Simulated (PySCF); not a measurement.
Gas-phase reaction: 6 SiCl₂F₂ = 4 SiCl₃F + F₂ + 2 SiF₃

Energies from PySCF (xtb for GFN2), thermal terms from the rigid-rotor harmonic-oscillator model, ideal gas at 1 bar. † marks an energy on the PBE0/def2-TZVP geometry and frequencies; other levels use their own. Open shells (unrestricted): SiF₃ (multiplicity 2); the rest are closed-shell singlets. GFN2 has no spin-polarisation term.

ωB97M-V/def2-TZVP† gives ΔH°(298 K) = 1218 kJ.

Task: What do GFN2-xTB, M06-2X/def2-TZVP†, PBE0/def2-QZVP† give?

Result: GFN2-xTB: 1065 kJ; M06-2X/def2-TZVP†: 1219 kJ; PBE0/def2-QZVP†: 1173 kJ. For scale, ΔH°(298 K) is 1218 kJ at this level, 1205 kJ at ωB97X-V/def2-TZVP†, and runs from 1065 to 1233 kJ over the 20 levels computed.
